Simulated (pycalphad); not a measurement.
Computed with pycalphad from the COST 507 light-alloy database (1999), at 1 atm. These are 1990s assessments: newer ones move some temperatures and phases. Kinetics are ignored, which matters at the lower temperatures.

**Question.** How does the equilibrium phase assembly of Cr-37.3Al (at.%) change on cooling from 2400 K to 500 K?

**Answer.** 
```
T (K)        phases above       phases below
------  -----------------  -----------------
1959.4             LIQUID    BCC_A2 + LIQUID
1743.4    BCC_A2 + LIQUID             BCC_A2
1167.1             BCC_A2  AL8CR5_L + BCC_A2
1139.3  AL8CR5_L + BCC_A2   AL8CR5_L + ALCR2
```
Changes were sought between steps of 50 K, so a narrower field can be missed.

Database names, with the compositions (at.%) that they take in these runs: AL8CR5_L: Al 62 Cr 38; ALCR2: Cr 67 Al 33. BCC_A2 is bcc.
